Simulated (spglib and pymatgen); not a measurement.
```cif
data_Eu2Si8Sr2
_chemical_formula_sum 'Sr2 Eu2 Si8'
_space_group_name_H-M_alt 'I-4m2'
_space_group_IT_number 119
_space_group_name_Hall 'I -4 -2'
_cell_length_a 4.37311
_cell_length_b 4.37311
_cell_length_c 13.72293
_cell_angle_alpha 90.000
_cell_angle_beta 90.000
_cell_angle_gamma 90.000
loop_
_atom_site_label
_atom_site_type_symbol
_atom_site_symmetry_multiplicity
_atom_site_Wyckoff_symbol
_atom_site_fract_x
_atom_site_fract_y
_atom_site_fract_z
_atom_site_occupancy
Sr1 Sr 2 a 0.00000 0.00000 0.00000 1
Eu1 Eu 2 d 0.50000 0.00000 0.25000 1
Si1 Si 4 f 0.00000 0.50000 0.16669 1
Si2 Si 4 e 0.00000 0.00000 0.41468 1
```

### Question
How many optical modes are there at Γ, of which symmetry, and which show in IR and Raman spectra?

### Answer
Point group -42m, 6 atoms in the primitive cell, 18 modes. Γ = 2A1 + 4B2 + 6E. Acoustic: B2 + E. IR active: 3B2 + 5E. Raman active: 2A1 + 3B2 + 5E. Silent: none. (Labels as in phonopy's character tables, standard setting.)

### Question
Which tensor components does the point group allow?

### Answer
```
Quantity                                                                               Result
------------------------  -------------------------------------------------------------------
Point group                                                                              -42m
Centre of inversion                                                                        no
Chiral (Sohncke) group                                                                     no
Spontaneous polarisation                                                            forbidden
Dielectric tensor                                       2 independent; non-zero ε11, ε22, ε33
Piezoelectric tensor                               2 independent; non-zero d15, d24, d31, d32
Elastic tensor            6 independent; non-zero C11, C12, C13, C22, C23, C33, C44, C55, C66
```

(Cartesian frame: a along x, b in the xy plane; Voigt indices.)

The structure is the DFT-relaxed one (GGA, GGA+U or r2SCAN) of Materials Project entry mp-1218293. Analysis: spglib and pymatgen, 0.01 Å.
